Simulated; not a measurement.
System: Na3, net charge 0, doublet state. It need not be the lowest isomer of its formula. SMILES: [Na][Na][Na]
Geometry: optimised at B3LYP-D3(BJ)/def2-TZVP.

Atomisation energy built up term by term with the program (kcal/mol; UHF references for open shells; valence terms freeze the core; atomic spin-orbit terms are left out; no core correlation term is included; no scalar relativity (X2C) term is included). Basis-set limits of correlation are two-point, X^-3; Hartree-Fock from the larger set.

The UHF reference is spin-contaminated (<S^2> 0.18 over the pure value in the largest basis). The T1 diagnostic of CCSD in the largest basis is 0.078, which is high, so the coupled-cluster rows are less sure than usual.

```
term                                     basis    kcal/mol
----------------  ----------------------------  ----------
Hartree-Fock                       def2-QZVPPD  (withheld)
CCSD correlation  CBS(def2-TZVPPD,def2-QZVPPD)  (withheld)
(T)               CBS(def2-TZVPPD,def2-QZVPPD)        0.64
sum: De                                         (withheld)
```

Q: Complete the blanks.

A: 
- Hartree-Fock, kcal/mol: 1.72
- CCSD correlation, kcal/mol: 20.78
- sum: De, kcal/mol: 23.1
